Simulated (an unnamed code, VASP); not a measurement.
# Al5BN6 (random alloy of the wurtzite AlN-BN line, x = 0.1667): VASP beside the unnamed code

Wanted: the spread between two codes on one cell, functional and k mesh. The structure shown is the start of the unnamed-code relaxation below; VASP solves that cell, so the two are compared at the walk's first step.

Method: plane waves, with VASP 6.6.1 beside it; PBE, in the unnamed code.

## (1) Starting point

The cell holds 72 atoms: 30 Al, 36 N and 6 B. Its edges and angles: a = 9.104 Å, b = 9.104 Å, c = 9.776 Å, α = 90.0°, β = 90.0°, γ = 120.0°. It derives from AlN (wurtzite AlN-BN), repeated 3×3×2. Wurtzite AlN-BN: 72 atoms, 6 of 36 Al sites given to B at random, cell and internal coordinates interpolated linearly between the end members (Vegard's rule); (so at first; earlier steps may have moved the atoms), displaced by a Gaussian of 0.02 A. Lattice constants are starting values near those of PBE.

Structure file:

```cif
data_structure
_symmetry_space_group_name_H-M 'P 1'
_symmetry_Int_Tables_number 1
_cell_length_a 9.1044
_cell_length_b 9.1044
_cell_length_c 9.7761
_cell_angle_alpha 90.000
_cell_angle_beta 90.000
_cell_angle_gamma 120.000
_cell_volume 701.78
loop_
_atom_site_label
_atom_site_type_symbol
_atom_site_fract_x
_atom_site_fract_y
_atom_site_fract_z
_atom_site_occupancy
Al1 Al 0.00278 0.99844 0.99892 1
Al2 Al 0.99880 0.99903 0.50233 1
Al3 Al 0.11194 0.22370 0.74775 1
Al4 Al 0.00111 0.33161 0.99975 1
Al5 Al 0.10909 0.55454 0.24860 1
Al6 Al 0.11162 0.55985 0.75010 1
Al7 Al 0.00105 0.66823 0.00061 1
Al8 Al 0.11140 0.89039 0.25173 1
Al9 Al 0.99993 0.66984 0.50105 1
Al10 Al 0.11552 0.89275 0.75447 1
Al11 Al 0.33480 0.00222 0.00065 1
Al12 Al 0.44592 0.22416 0.24955 1
Al13 Al 0.33392 0.00030 0.49863 1
Al14 Al 0.44731 0.22269 0.74923 1
Al15 Al 0.33263 0.33344 0.99873 1
Al16 Al 0.44607 0.55706 0.24776 1
Al17 Al 0.33279 0.33342 0.49719 1
Al18 Al 0.44355 0.55224 0.74992 1
Al19 Al 0.44845 0.88975 0.24755 1
Al20 Al 0.66801 0.00036 0.00016 1
Al21 Al 0.77401 0.21605 0.25213 1
Al22 Al 0.66622 0.99970 0.50004 1
Al23 Al 0.77795 0.22147 0.75101 1
Al24 Al 0.66907 0.32852 0.99868 1
Al25 Al 0.77759 0.55498 0.25272 1
Al26 Al 0.66427 0.33413 0.50103 1
Al27 Al 0.77932 0.55617 0.75057 1
Al28 Al 0.67226 0.66948 0.00135 1
Al29 Al 0.66151 0.66220 0.49662 1
Al30 Al 0.77536 0.88548 0.75228 1
N31 N 0.10985 0.22442 0.05463 1
N32 N 0.00131 0.00372 0.30512 1
N33 N 0.10849 0.22178 0.55754 1
N34 N 0.00366 0.00230 0.81036 1
N35 N 0.10872 0.55487 0.06042 1
N36 N 0.99729 0.33163 0.30931 1
N37 N 0.11249 0.55506 0.55752 1
N38 N 0.99884 0.33383 0.81363 1
N39 N 0.10889 0.88599 0.05862 1
N40 N 0.00241 0.66740 0.31114 1
N41 N 0.11109 0.89013 0.55918 1
N42 N 0.99510 0.66300 0.80830 1
N43 N 0.43961 0.22146 0.06103 1
N44 N 0.33313 0.00047 0.31017 1
N45 N 0.44543 0.22253 0.56164 1
N46 N 0.33247 0.00107 0.80949 1
N47 N 0.44541 0.55442 0.06184 1
N48 N 0.33464 0.33521 0.30738 1
N49 N 0.44621 0.55770 0.55758 1
N50 N 0.33121 0.33618 0.81017 1
N51 N 0.44641 0.88418 0.06186 1
N52 N 0.33500 0.66620 0.30810 1
N53 N 0.44373 0.89021 0.55699 1
N54 N 0.33420 0.66887 0.81087 1
N55 N 0.77943 0.22281 0.06073 1
N56 N 0.67203 0.00112 0.30913 1
N57 N 0.77466 0.22091 0.55729 1
N58 N 0.66753 0.00250 0.80977 1
N59 N 0.78296 0.56196 0.05883 1
N60 N 0.66690 0.33506 0.30868 1
N61 N 0.78048 0.55528 0.55807 1
N62 N 0.66799 0.33629 0.81009 1
N63 N 0.77498 0.89042 0.06019 1
N64 N 0.66777 0.66524 0.31333 1
N65 N 0.77440 0.88605 0.56334 1
N66 N 0.66381 0.66353 0.81113 1
B67 B 0.11398 0.22029 0.25065 1
B68 B 0.99783 0.33393 0.50340 1
B69 B 0.33229 0.66469 0.00261 1
B70 B 0.33133 0.66806 0.50162 1
B71 B 0.44627 0.88902 0.74962 1
B72 B 0.78088 0.89154 0.24918 1
```

## (2) the unnamed code: relaxation, PBE

The unnamed code runs on its default PAW (the set named soft_2) files.

The two programs are compared at the cell with which this relaxation starts, whose forces are those of its first step.

input.yaml

```yaml
crystal:
  lattice:
    - [9.10443, 0.0, 0.0]
    - [-4.55222, 7.88467, 0.0]
    - [0.0, 0.0, 9.77614]
  atoms:
    - { symbol: Al, position: [0.00279, 0.99845, 0.99892] }
    - { symbol: "N", position: [0.10985, 0.22442, 0.05463] }
    - { symbol: B, position: [0.11398, 0.22029, 0.25065] }
    - { symbol: "N", position: [0.00131, 0.00371, 0.30512] }
    - { symbol: Al, position: [0.9988, 0.99903, 0.50232] }
    - { symbol: "N", position: [0.10848, 0.22178, 0.55754] }
    - { symbol: Al, position: [0.11194, 0.2237, 0.74775] }
    - { symbol: "N", position: [0.00366, 0.00229, 0.81036] }
    - { symbol: Al, position: [0.00111, 0.3316, 0.99975] }
    - { symbol: "N", position: [0.10872, 0.55488, 0.06042] }
    - { symbol: Al, position: [0.10909, 0.55455, 0.24859] }
    - { symbol: "N", position: [0.99729, 0.33163, 0.30931] }
    - { symbol: B, position: [0.99784, 0.33393, 0.5034] }
    - { symbol: "N", position: [0.1125, 0.55507, 0.55752] }
    - { symbol: Al, position: [0.11162, 0.55985, 0.7501] }
    - { symbol: "N", position: [0.99884, 0.33382, 0.81363] }
    - { symbol: Al, position: [0.00105, 0.66823, 0.00061] }
    - { symbol: "N", position: [0.10889, 0.88599, 0.05862] }
    - { symbol: Al, position: [0.1114, 0.89038, 0.25172] }
    - { symbol: "N", position: [0.00241, 0.66739, 0.31114] }
    - { symbol: Al, position: [0.99993, 0.66984, 0.50105] }
    - { symbol: "N", position: [0.11108, 0.89013, 0.55918] }
    - { symbol: Al, position: [0.11552, 0.89274, 0.75447] }
    - { symbol: "N", position: [0.9951, 0.663, 0.8083] }
    - { symbol: Al, position: [0.3348, 0.00222, 0.00065] }
    - { symbol: "N", position: [0.43961, 0.22145, 0.06103] }
    - { symbol: Al, position: [0.44592, 0.22416, 0.24955] }
    - { symbol: "N", position: [0.33313, 0.00047, 0.31017] }
    - { symbol: Al, position: [0.33392, 0.0003, 0.49863] }
    - { symbol: "N", position: [0.44543, 0.22253, 0.56164] }
    - { symbol: Al, position: [0.44731, 0.22269, 0.74923] }
    - { symbol: "N", position: [0.33247, 0.00107, 0.80949] }
    - { symbol: Al, position: [0.33263, 0.33344, 0.99873] }
    - { symbol: "N", position: [0.44541, 0.55442, 0.06184] }
    - { symbol: Al, position: [0.44608, 0.55706, 0.24776] }
    - { symbol: "N", position: [0.33464, 0.33521, 0.30738] }
    - { symbol: Al, position: [0.33279, 0.33342, 0.49719] }
    - { symbol: "N", position: [0.44621, 0.5577, 0.55758] }
    - { symbol: Al, position: [0.44355, 0.55223, 0.74992] }
    - { symbol: "N", position: [0.33121, 0.33618, 0.81017] }
    - { symbol: B, position: [0.3323, 0.6647, 0.00261] }
    - { symbol: "N", position: [0.44641, 0.88418, 0.06186] }
    - { symbol: Al, position: [0.44845, 0.88975, 0.24755] }
    - { symbol: "N", position: [0.335, 0.66621, 0.3081] }
    - { symbol: B, position: [0.33133, 0.66806, 0.50162] }
    - { symbol: "N", position: [0.44373, 0.89021, 0.55699] }
    - { symbol: B, position: [0.44626, 0.88901, 0.74962] }
    - { symbol: "N", position: [0.33421, 0.66887, 0.81087] }
    - { symbol: Al, position: [0.668, 0.00035, 0.00016] }
    - { symbol: "N", position: [0.77943, 0.22281, 0.06073] }
    - { symbol: Al, position: [0.77401, 0.21605, 0.25213] }
    - { symbol: "N", position: [0.67203, 0.00112, 0.30913] }
    - { symbol: Al, position: [0.66622, 0.9997, 0.50004] }
    - { symbol: "N", position: [0.77466, 0.22091, 0.55729] }
    - { symbol: Al, position: [0.77795, 0.22147, 0.75101] }
    - { symbol: "N", position: [0.66753, 0.0025, 0.80977] }
    - { symbol: Al, position: [0.66907, 0.32852, 0.99868] }
    - { symbol: "N", position: [0.78296, 0.56197, 0.05883] }
    - { symbol: Al, position: [0.77759, 0.55498, 0.25272] }
    - { symbol: "N", position: [0.6669, 0.33506, 0.30868] }
    - { symbol: Al, position: [0.66427, 0.33413, 0.50103] }
    - { symbol: "N", position: [0.78048, 0.55528, 0.55807] }
    - { symbol: Al, position: [0.77932, 0.55617, 0.75057] }
    - { symbol: "N", position: [0.66798, 0.33628, 0.81009] }
    - { symbol: Al, position: [0.67226, 0.66948, 0.00135] }
    - { symbol: "N", position: [0.77497, 0.89042, 0.06019] }
    - { symbol: B, position: [0.78088, 0.89154, 0.24918] }
    - { symbol: "N", position: [0.66776, 0.66524, 0.31333] }
    - { symbol: Al, position: [0.66151, 0.6622, 0.49662] }
    - { symbol: "N", position: [0.7744, 0.88605, 0.56334] }
    - { symbol: Al, position: [0.77536, 0.88548, 0.75228] }
    - { symbol: "N", position: [0.66381, 0.66353, 0.81113] }
kpoints:
  mp_grid: { grid: [2, 2, 2] }
hamiltonian:
  xc: pbe
scf:
  occupations: { method: fermi_dirac, width: 0.025 }
output:
  forces: true
relax:
  f_tol: 0.04
  max_steps: 150
  cell: {}
```

Launch:

```
> dft run input.yaml --threads 4 --pin off --max-ram 8192MiB --backend cpu --events-out ev --progress --plain --runs-dir out
```

Numbers of over 12 decimals in the logs are rounded to 6 here.

The log of the run:

```text
Engine: dft, aarch64-unknown-linux-gnu
Pseudopotentials: kind: paw
Pseudopotential: Al, paw, valence charge 3, recommended cutoff 420 eV (normal), Al.paw
Pseudopotential: N, paw, valence charge 5, recommended cutoff 420 eV (normal), N.paw
Pseudopotential: B, paw, valence charge 3, recommended cutoff 420 eV (normal), B.paw
Functional definition: PBE
  parameter kappa = 0.804
  parameter beta = 0.066725
  exchange = pbe_x(kappa = kappa, mu = beta*pi^2/3)
  correlation = pbe_c(beta = beta)
Crystal: 72 atoms, lattice volume = 701.784 Å³
Basis set: ecut = 420 eV, 13725 PW (Γ), exchange–correlation on 128×128×144 points (8 copies of the dense FFT grid, shifted against one another)
Bands: 216, of which v1, the nominal top of the filled ones, is band 144 counted from 1 (143 counted from 0)
Symmetry: 1 space group operations
Space group: P1 (ITA 1), of the structure as read, at distance tolerance 8.9e-5 Å
k-points: 8
Non-local potential: Al, projectors of the file, l = 0: 2, l = 1: 2, l = 2: 1
Non-local potential: N, projectors of the file, l = 0: 2, l = 1: 2, l = 2: 1
Non-local potential: B, projectors of the file, l = 0: 2, l = 1: 2, l = 2: 1
PAW form: soft (Blöchl's): semilocal exchange-correlation on the pseudo side does not see the compensation charge
PAW one-centre angular grid: Al, 110 points (default); XC on 64 Gauss nodes
PAW one-centre angular grid: N, 110 points (default); XC on 64 Gauss nodes
PAW one-centre angular grid: B, 110 points (default); XC on 64 Gauss nodes
Initial density: superposition of atomic densities (neutral atoms: chi_scale 0, normalization atom), corrected by the library's trained network
Initial wavefunctions: pseudopotential atomic-orbital guess
Functional: x = pbe(κ = 0.804, μ = 0.219515), c = pbe(β = 0.066725)
SCF iter   1: F=—  HF=-30961.595448 eV  |F-HF|=—  |Δ(HF+E_count)|=         —  Δρ=2.28e-3  dr2=9.39e-2  ethr=1.77e-3  ⟨swp⟩=5.6  Hψ=7647  notcnv=0  defer=278
preconditioner: auto → Resta (q_TF=auto, 2.352 Å⁻¹)  ε∞=4.2  [insulator: Δε(μ)=4.152 eV  Ē_g=13.262 eV  σ=0.025 eV  W_gap=1.00  n_scr=144 (ndim 8)  ℏωp=23.8 eV  f_vac=0.000  D(μ)=0.00/eV (n_scr^D=0)  ε∞_Penn≈4.2]
SCF iter   2: F=—  HF=-30961.580770 eV  |F-HF|=—  |Δ(HF+E_count)|=   1.47e-2  Δρ=1.18e-3  dr2=3.29e-2  ethr=3.26e-5  ⟨swp⟩=1.4  Hψ=2146  notcnv=0  defer=470
SCF iter   3: F=—  HF=-30961.574161 eV  |F-HF|=—  |Δ(HF+E_count)|=   6.61e-3  Δρ=3.04e-4  dr2=1.25e-3  ethr=1.14e-5  ⟨swp⟩=2.1  Hψ=1918  notcnv=0  defer=470
SCF iter   4: F=—  HF=-30961.573804 eV  |F-HF|=—  |Δ(HF+E_count)|=   3.57e-4  Δρ=1.02e-4  dr2=8.00e-5  ethr=4.32e-7  ⟨swp⟩=2.0  Hψ=2059  notcnv=0  defer=470
SCF iter   5: F=—  HF=-30961.571697 eV  |F-HF|=—  |Δ(HF+E_count)|=   2.11e-3  Δρ=2.42e-5  dr2=4.35e-6  ethr=2.78e-8  ⟨swp⟩=2.1  Hψ=2658  notcnv=0  defer=511
SCF iter   6: F=—  HF=-30961.571697 eV  |F-HF|=—  |Δ(HF+E_count)|=   1.21e-8  Δρ=5.70e-6  dr2=2.75e-7  ethr=1.51e-9  ⟨swp⟩=2.0  Hψ=2314  notcnv=0  defer=511
SCF iter   7: F=-30961.571697 eV  HF=-30961.571697 eV  |F-HF|=2.65e-9  |Δ(HF+E_count)|=   3.25e-8  Δρ=1.19e-6  dr2=1.11e-8  ethr=3.47e-11  ⟨swp⟩=3.0  Hψ=4064  notcnv=0
SCF 1 converged in 7 iterations: F = -30961.571697 eV  dr2 = 1.11e-8
  greatest PAW one-centre occupation: 0.794 electrons in one spin orbital (limit 2), on the N atom at site 49 (counted from 0), in its partial waves of l = 0
relax step   1: F+E_penalty+E_count = -30961.57169681 eV  Δ(F+E_penalty+E_count) = +0.000e0 eV  max|allowed force component| = 3.704e0 eV/Å  Δτ_max = 0.0000 Å  P = +6.066 GPa  Ω = 701.784 Å³  (7 SCF iters, dr2 threshold 1.00e-7 eV, accepted)
Crystal: 72 atoms, lattice volume = 697.677 Å³
Basis set: ecut = 420 eV, 13629 PW (Γ), exchange–correlation on 128×128×144 points (8 copies of the dense FFT grid, shifted against one another)
Initial density: handed on by an earlier stage of this run
Initial wavefunctions: those handed on with the density
iter 1 solved again at ethr=1.22e-3 eV; its pass at ethr=3.10e-3 eV (dr2=3.51e0 eV) is discarded
SCF iter   1: F=—  HF=-30970.169959 eV  |F-HF|=—  |Δ(HF+E_count)|=         —  Δρ=2.12e-2  dr2=3.55e0  ethr=1.22e-3  ⟨swp⟩=6.4  Hψ=8347  notcnv=0  defer=1
preconditioner: auto → Resta (q_TF=auto, 2.354 Å⁻¹)  ε∞=4.1  [insulator: Δε(μ)=4.409 eV  Ē_g=13.494 eV  σ=0.025 eV  W_gap=1.00  n_scr=144 (ndim 8)  ℏωp=23.9 eV  f_vac=0.000  D(μ)=0.00/eV (n_scr^D=0)  ε∞_Penn≈4.1]
SCF iter   2: F=—  HF=-30969.300912 eV  |F-HF|=—  |Δ(HF+E_count)|=   8.69e-1  Δρ=8.52e-3  dr2=4.87e-1  ethr=1.22e-3  ⟨swp⟩=5.0  Hψ=3135  notcnv=0  defer=269
SCF iter   3: F=—  HF=-30969.193167 eV  |F-HF|=—  |Δ(HF+E_count)|=   1.08e-1  Δρ=2.68e-3  dr2=4.05e-2  ethr=1.69e-4  ⟨swp⟩=2.4  Hψ=2393  notcnv=0  defer=532
SCF iter   4: F=—  HF=-30969.188081 eV  |F-HF|=—  |Δ(HF+E_count)|=   5.09e-3  Δρ=8.62e-4  dr2=6.02e-3  ethr=1.41e-5  ⟨swp⟩=2.0  Hψ=2291  notcnv=0  defer=532
[...]
atom  32  N      0.00045877    -0.00033623     0.00098073
  atom  33  Al     0.00039573     0.00018069     0.00122552
  atom  34  N      0.00081590     0.00014747     0.00003800
  atom  35  Al    -0.00042338     0.00005697     0.00000749
  atom  36  N      0.00056041     0.00054573     0.00127448
  atom  37  Al    -0.00052125     0.00050887    -0.00098692
  atom  38  N     -0.00081923     0.00100933     0.00120147
  atom  39  Al    -0.00037398    -0.00225571     0.00101846
  atom  40  N     -0.00028905    -0.00023274     0.00027143
  atom  41  B     -0.00170051     0.00128150    -0.00136277
  atom  42  N     -0.00024737    -0.00051522    -0.00214902
  atom  43  Al     0.00039629     0.00205895    -0.00133480
  atom  44  N      0.00022761    -0.00133082    -0.00054453
  atom  45  B     -0.00046705    -0.00349711    -0.00209215
  atom  46  N      0.00025768    -0.00076432     0.00064955
  atom  47  B      0.00005231     0.00328980    -0.00304183
  atom  48  N      0.00009981    -0.00051768     0.00032744
  atom  49  Al    -0.00059361     0.00085957    -0.00005182
  atom  50  N      0.00009521    -0.00071430    -0.00033915
  atom  51  Al    -0.00229267     0.00151094    -0.00115392
  atom  52  N      0.00077095     0.00018348     0.00112550
  atom  53  Al    -0.00135580    -0.00107183     0.00047426
  atom  54  N      0.00259119     0.00121417    -0.00090617
  atom  55  Al     0.00062646    -0.00133535     0.00103467
[...]
atom  65  Al     0.00029436    -0.00063395     0.00167496
  atom  66  N     -0.00063555    -0.00068525     0.00035926
  atom  67  B     -0.00158333    -0.00023165     0.00008496
  atom  68  N      0.00039949     0.00101432     0.00119987
  atom  69  Al     0.00120724     0.00123910    -0.00063226
  atom  70  N      0.00032842     0.00120567     0.00080629
  atom  71  Al    -0.00007584     0.00099148    -0.00119925
  atom  72  N     -0.00033456    -0.00040215    -0.00045597
  max |Σ_I F_I| component: 1.08e-4 eV/Å
--- Stress (GPa, compression-positive) ---
        0.001085       0.000295       0.002101
        0.000302       0.006108       0.002887
        0.002097       0.002894       0.000183
  P = ⅓ Tr σ = 0.0025 GPa (0.025 kbar)
--- Relaxed structure (6 steps of the walk, 6 accepted, 2 SCFs on fresh bases) ---
  F+E_penalty+E_count = -30971.68530455 eV   max|allowed force component| = 4.969e-3 eV/Å   (the final SCF, on the basis selected at the relaxed cell)
  cell:  # Å, volume = 704.8020 Å³
    - [9.143660, -0.00922969, 0.00902577]
    - [-4.579828, 7.910928, -0.00956746]
    - [0.00969167, -0.00626712, 9.749315]
  atoms:
    - { symbol: Al, position: [-0.000739903, 1.004588, 1.013796] }
    - { symbol: N, position: [0.109004, 0.226320, 0.085172] }
    - { symbol: B, position: [0.105182, 0.221487, 0.249350] }
    - { symbol: N, position: [-0.010311, 0.011891, 0.294753] }
    - { symbol: Al, position: [0.995444, 1.006137, 0.489938] }
    - { symbol: N, position: [0.097589, 0.232780, 0.552646] }
    - { symbol: Al, position: [0.107268, 0.224113, 0.746527] }
    - { symbol: N, position: [-0.000946089, 0.00348528, 0.816727] }
    - { symbol: Al, position: [0.00701793, 0.339627, 1.005927] }
    - { symbol: N, position: [0.140361, 0.571122, 0.057781] }
    - { symbol: Al, position: [0.121369, 0.554395, 0.257804] }
    - { symbol: N, position: [1.015403, 0.322745, 0.320326] }
    - { symbol: B, position: [1.012177, 0.330731, 0.491237] }
    - { symbol: N, position: [0.124562, 0.542309, 0.548019] }
    - { symbol: Al, position: [0.120675, 0.558853, 0.746979] }
    - { symbol: N, position: [1.000895, 0.335262, 0.814235] }
    - { symbol: Al, position: [0.0078933, 0.667856, -0.000887643] }
    - { symbol: N, position: [0.113605, 0.891135, 0.057663] }
    - { symbol: Al, position: [0.110408, 0.892842, 0.250483] }
    - { symbol: N, position: [0.00356338, 0.665619, 0.307420] }
    - { symbol: Al, position: [1.004961, 0.662494, 0.500125] }
    - { symbol: N, position: [0.106969, 0.891754, 0.555670] }
    - { symbol: Al, position: [0.112236, 0.889786, 0.749748] }
    - { symbol: N, position: [1.002051, 0.665244, 0.804706] }
    - { symbol: Al, position: [0.334983, -0.00911023, -0.00491077] }
    - { symbol: N, position: [0.441706, 0.219438, 0.054979] }
    - { symbol: Al, position: [0.439160, 0.218519, 0.249194] }
    - { symbol: N, position: [0.337074, -0.00349841, 0.311965] }
    - { symbol: Al, position: [0.333523, -0.00862577, 0.506561] }
    - { symbol: N, position: [0.443033, 0.223386, 0.556216] }
    - { symbol: Al, position: [0.444276, 0.218585, 0.749981] }
    - { symbol: N, position: [0.345320, -0.014829, 0.799151] }
    - { symbol: Al, position: [0.328039, 0.337282, 1.006082] }
    - { symbol: N, position: [0.430208, 0.571071, 0.054376] }
    - { symbol: Al, position: [0.440223, 0.560622, 0.250869] }
    - { symbol: N, position: [0.308928, 0.320637, 0.300303] }
    - { symbol: Al, position: [0.324263, 0.335875, 0.495403] }
    - { symbol: N, position: [0.432341, 0.566050, 0.553979] }
    - { symbol: Al, position: [0.442075, 0.564345, 0.752767] }
    - { symbol: N, position: [0.330366, 0.333454, 0.809795] }
    - { symbol: B, position: [0.336686, 0.674570, -0.00165011] }
    - { symbol: N, position: [0.431242, 0.862168, 0.058863] }
    - { symbol: Al, position: [0.445620, 0.879856, 0.252976] }
    - { symbol: N, position: [0.336797, 0.668291, 0.338599] }
    - { symbol: B, position: [0.330191, 0.656197, 0.502041] }
    - { symbol: N, position: [0.429916, 0.859989, 0.576389] }
    - { symbol: B, position: [0.439301, 0.879520, 0.751763] }
    - { symbol: N, position: [0.343790, 0.690183, 0.823989] }
    - { symbol: Al, position: [0.658864, -0.00661302, 0.000749102] }
[...]
- { symbol: Al, position: [0.785786, 0.217552, 0.256181] }
[...]
- { symbol: Al, position: [0.665034, 0.993456, 0.501987] }
[...]
- { symbol: Al, position: [0.779333, 0.221054, 0.744573] }
[...]
- { symbol: Al, position: [0.667794, 0.332939, 0.999108] }
    - { symbol: N, position: [0.779639, 0.557611, 0.056481] }
    - { symbol: Al, position: [0.780854, 0.561642, 0.248646] }
    - { symbol: N, position: [0.667049, 0.333655, 0.305965] }
    - { symbol: Al, position: [0.671837, 0.335057, 0.498141] }
    - { symbol: N, position: [0.776365, 0.558611, 0.555593] }
    - { symbol: Al, position: [0.777069, 0.557276, 0.749356] }
    - { symbol: N, position: [0.668216, 0.332711, 0.805531] }
    - { symbol: Al, position: [0.663247, 0.671021, 0.00661365] }
    - { symbol: N, position: [0.775874, 0.892006, 0.078940] }
    - { symbol: B, position: [0.777567, 0.896230, 0.243538] }
    - { symbol: N, position: [0.679617, 0.692843, 0.298689] }
    - { symbol: Al, position: [0.664428, 0.672830, 0.494714] }
    - { symbol: N, position: [0.779935, 0.889826, 0.562004] }
    - { symbol: Al, position: [0.773605, 0.889177, 0.751416] }
    - { symbol: N, position: [0.665554, 0.667933, 0.812975] }
```

Run time: 2.6 min. Hardware: 4 threads of Arm Neoverse V2, shared host; peak memory 3.6 GiB.

The column dr2 measures how far the density is from self-consistency, as an energy; F and HF (Harris–Foulkes) agree once it is small.

(Continued in part 2 of 2.)

[Lines on the potential files, build, host, timing and source positions are cut from VASP's logs without a mark.]

[Logs are printed without paths, hosts, clocks, repeated set-up lines and the standing remarks that a program may print on its own settings, such as how far it seeks lower states.]

[Hosts, paths, dates, database ids (printed as entryN), source tags and the programs' standing remarks are cut or masked in the printed files.]

[VASP runs that did not converge can be left out without a line of their own.]
